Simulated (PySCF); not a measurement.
Gas-phase reaction: 3 F₂O + N₂O ⇌ 6 F + 2 NO₂

Computed with PySCF and rigid-rotor harmonic-oscillator thermochemistry at 1 bar. 'Table' is the NASA 1993 thermochemical table (part measured, part estimated). † marks an energy on the PBE0/def2-TZVP geometry and frequencies; other levels use their own. MP2 freezes the core. 6-31G* has spherical d functions here. Open shells (unrestricted): F (multiplicity 2), NO₂ (multiplicity 2); the rest are closed-shell singlets. Spin-orbit splitting is ignored; it lowers the true energy and changes the entropy of F. MP2 isn't extrapolated to the basis-set limit. The table's entry may be an old estimate for F₂O (not checked at source).

```csv
level,"ΔH°(298 K), kJ"
table,389.6
HF/6-31G*,?
M06-2X/def2-TZVP†,?
MP2/def2-SVP†,232.5
PBE/def2-SVP,?
r2SCAN/def2-TZVP†,393.3
LDA/def2-TZVP†,?
ωB97M-V/def2-TZVP†,400.9
```

### Question
Complete the blanks.

### Answer

- HF/6-31G*, ΔH°(298 K), kJ: -587.7
- M06-2X/def2-TZVP†, ΔH°(298 K), kJ: 358.0
- PBE/def2-SVP, ΔH°(298 K), kJ: 593.6
- LDA/def2-TZVP†, ΔH°(298 K), kJ: 938.3
